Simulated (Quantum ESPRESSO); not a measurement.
Field gradients of Cs2NaInF6 from a PBE PAW density (pw.x of a modified build of Quantum ESPRESSO, JTH datasets) with the all-electron reconstruction of Petrilli and co-workers, 30 Ha, k-mesh 5×5×5 through Γ:

```
CELL_PARAMETERS angstrom
      0.00000     4.43667     4.43667
      4.43667     0.00000     4.43667
      4.43667     4.43667     0.00000
ATOMIC_POSITIONS crystal
  Cs 0.75000 0.75000 0.75000
  Cs 0.25000 0.25000 0.25000
  Na 0.50000 0.50000 0.50000
  In 0.00000 0.00000 0.00000
  F  0.76801 0.23199 0.23199
  F  0.23199 0.76801 0.76801
  F  0.23199 0.76801 0.23199
  F  0.76801 0.23199 0.76801
  F  0.23199 0.23199 0.76801
  F  0.76801 0.76801 0.23199
```
The cell was made here from a computed Materials Project entry: F5 and its equivalents moved by 0.04 Å along (-1.00, 0.00, 0.00), space group kept. The parent is Cs2NaInF6 in Fm-3m; whether this form has been observed was not checked. Stability against distortions was not tested.

Vzz is the sum of three terms, each taken along its main axis: the smooth valence density, the ions (nucleus and frozen core) with the augmentation charges of all other spheres, and the all-electron minus smooth density in the atom's own sphere. The split hangs on the datasets.  Cores are frozen. Against all-electron runs on small test molecules, this scheme's |Vzz| missed by −6 to +4 % (−29 % in KF) on F.

```json
[
 {"site": "F (atoms 5, 6, 7, 8, 9, 10)", "smooth valence density": "-0.180", "ions and other spheres": "0.322", "own sphere": "[?]", "Vzz (a.u.)": "[?]"}
]
```

Complete the blanks.


- F (atoms 5, 6, 7, 8, 9, 10), own sphere: 0.660
- F (atoms 5, 6, 7, 8, 9, 10), Vzz (a.u.): 0.803
